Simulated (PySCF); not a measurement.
Gas-phase reaction: AlCl + 2 HCl + H₂O → AlCl₃.H₂O + H₂

Computed with PySCF (xtb for GFN2) and rigid-rotor harmonic-oscillator thermochemistry at 1 bar. † marks an energy on the PBE0/def2-TZVP geometry and frequencies; other levels use their own. 6-31G* has spherical d functions here. All species are closed-shell singlets. B3LYP is the form with VWN-RPA correlation. Adducts (AlCl₃.H₂O) have no counterpoise correction, and HF, PBE, BLYP, B3LYP and PBE0 lack dispersion. AlCl₃.H₂O: computed as isolated molecules; such fragments, hydroxides, amides, oligomers or adducts are transient or little studied in the gas.

```
level               ΔH°(298 K), kJ
------------------  --------------
B3LYP/6-31G*                   [?]
GFN2-xTB                      -535
PBE/def2-SVP                  -480
PBE0/def2-TZVP                -455
ωB97M-V/def2-TZVP†             [?]
ωB97X-V/def2-TZVP†             [?]
```

Fill in the missing entries.


- B3LYP/6-31G*, ΔH°(298 K), kJ: -470
- ωB97M-V/def2-TZVP†, ΔH°(298 K), kJ: -464
- ωB97X-V/def2-TZVP†, ΔH°(298 K), kJ: -480
